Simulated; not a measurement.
Species: SiCl3, net charge -1, singlet state. It need not be the lowest isomer of its formula. Whether it binds its extra electron was not tested at this geometry. 
Coordinates optimised at B3LYP-D3(BJ)/def2-TZVP:
SMILES: Cl[Si-](Cl)Cl
```xyz
4

Si    -0.0410    -0.0297     0.8560
Cl    -0.0354     1.9437    -0.1700
Cl     1.7099    -0.9220    -0.1858
Cl    -1.6407    -0.9973    -0.3490
```
Charge -1, spin multiplicity 1.

Basis-set convergence of Hartree-Fock and MP2 correlation energies (hartree) with the program. Correlated levels leave the core frozen unless marked. No spin-orbit coupling. No relativistic terms. This anion needs diffuse functions, which these sets lack.

| basis | functions | E(HF) | E(corr, MP2) |
|---|---|---|---|
| cc-pV(D+d)Z | 92 | -1667.63880 | -0.49830 |
| cc-pV(T+d)Z | 156 | -1667.69815 | -0.68399 |
| cc-pV(Q+d)Z | 256 | ? | ? |

Question: What belongs in the gaps?

Answer: 
- cc-pV(Q+d)Z, E(HF): -1667.71290
- cc-pV(Q+d)Z, E(corr, MP2): -0.75550
